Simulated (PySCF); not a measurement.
Gas-phase reaction: PH + 2 SiO + 4 H → H3SiPH2 + SiO2

Energies from PySCF, thermal terms from the rigid-rotor harmonic-oscillator model, ideal gas at 1 bar. † marks an energy on the PBE0/def2-TZVP geometry and frequencies; other levels use their own. CCSD(T) freezes the core. Open shells (unrestricted): PH (multiplicity 3), H (multiplicity 2); the rest are closed-shell singlets. B3LYP is the form with VWN-RPA correlation. CCSD(T) isn't extrapolated to the basis-set limit. Warning, large T1 diagnostic: SiO, SiO2 (CCSD(T)/def2-SVP†).

B3LYP/def2-TZVP† gives ΔH°(298 K) = -1152 kJ.

Question: What do PBE0/def2-TZVP, PBE0/def2-SVP†, CCSD(T)/def2-SVP† give?

Answer: PBE0/def2-TZVP: -1157 kJ; PBE0/def2-SVP†: -1143 kJ; CCSD(T)/def2-SVP†: -1055 kJ. For scale, ΔH°(298 K) is -1152 kJ at this level, -1154 kJ at ωB97M-V/def2-TZVP†, and runs from -1587 to -805 kJ over the 20 levels computed.
